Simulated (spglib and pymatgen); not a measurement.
Simulated powder pattern, Fe Kα, λ = 1.93735 Å (kinematic, ideal powder, no thermal factors, no anomalous dispersion; the 14 strongest lines at most, above 1 %, up to 2θ = 90°):

```
2θ (°)  I/Imax (%)
------  ----------
15.99          9.5
35.08          100
45.39           78
49.32           12
55.17           62
57.83          2.9
59.41           24
67.08           17
67.60          1.9
74.13           20
76.23          6.5
77.12           20
85.41          9.5
88.12          1.4
```

**Question.** To which candidate does the pattern belong?
(A) YbZnPd, Pnma (No. 62), a = 6.9884 Å, b = 4.3731 Å, c = 7.7778 Å, α = β = γ = 90.00°
(B) Yb(ZnAs)2, P-3m1 (No. 164), a = b = 4.1836 Å, c = 6.9650 Å, α = β = 90.00°, γ = 120.00°
(C) Eu11(ZnAs2)6, C2/m (No. 12), a = 30.1200 Å, b = 4.3097 Å, c = 11.6710 Å, α = γ = 90.00°, β = 109.75°
(D) Ba(ZnAs)2, Pnma (No. 62), a = 10.0525 Å, b = 4.2630 Å, c = 10.9020 Å, α = β = γ = 90.00°

**Answer.** B, Yb(ZnAs)2, P-3m1 (No. 164), a = b = 4.1836 Å, c = 6.9650 Å, α = β = 90.00°, γ = 120.00°

Other candidates: Eu11(ZnAs2)6, DFT-relaxed, Materials Project mp-1194247; Ba(ZnAs)2, DFT-relaxed, Materials Project mp-7427; YbZnPd, DFT-relaxed, Materials Project mp-13025.

Coordinates from mp-10314 of the Materials Project (computed, not measured). By spglib and pymatgen, symprec 0.01 Å.
